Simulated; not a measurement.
Planning a run of the program on Ta2O5 (Pmmm). The input:

```yaml
crystal:
  lattice:
    - [3.677, 0.0, 0.0]
    - [0.0, 3.897, 0.0]
    - [0.0, 0.0, 6.217]
  atoms:
    - { symbol: Ta, position: [0.5, 0.0, 0.5] }
    - { symbol: Ta, position: [0.0, 0.0, 0.0] }
    - { symbol: O, position: [0.0, 0.0, 0.3219126261] }
    - { symbol: O, position: [0.0, 0.0, 0.6780873739] }
    - { symbol: O, position: [0.5, 0.5, 0.5] }
    - { symbol: O, position: [0.5, 0.0, 0.0] }
    - { symbol: O, position: [0.0, 0.5, 0.0] }
kpoints:
  mp_grid: { grid: [4, 4, 2] }
hamiltonian:
  xc: lda
  pseudopotentials: { kind: paw, paw: { folder: soft_1 }, xc_functional: pbe }
scf:
  occupations: { method: fixed }
gw:
  n_empty_bands: 335
  ecut_chi: 140
  qp_bands: [v2, c2]
  qp_kpoints: band_edges
  screening: { model: contour_deformation }
```

```sh
dft run input.yaml --threads 3 --pin off --max-ram 92160MiB --backend cuda --events-out ev --progress --plain --runs-dir out --devices 1 --max-vram 13GiB
```

Q: How long will it take on 1 × NVIDIA H100 80GB HBM3 (shared by 6 runs) with 3 threads of AMD EPYC 7R13 (Zen 3), shared host, and how much memory?

It took 21 s; on shared hardware allow 11 s to 43 s. Peak host memory was 1.6 GiB. The sizes that set the cost: 1749 plane waves a state, 18 irreducible k points, 363 bands summed, 331 plane waves in the screening and 12 SCF cycles.

The screening grows as filled bands × empty bands × pairs of k points, times the square of the screening basis for the matrix.

[Paths, hosts, dates, memory and timing lines, banners, echoed tables and standing remarks are left out of the program output.]

[Logs are printed without paths, hosts, clocks, repeated set-up lines and the standing remarks that a program may print on its own settings, such as how far it seeks lower states.]

[Runs of the session that timed out or met a known fault of the program may be left out.]

[Cells called generated may have been cut or substituted from an entry of the Crystallography Open Database or the Materials Project.]

[Hosts, paths, dates, database ids (printed as entryN), source tags and the programs' standing remarks are cut or masked in the printed files.]
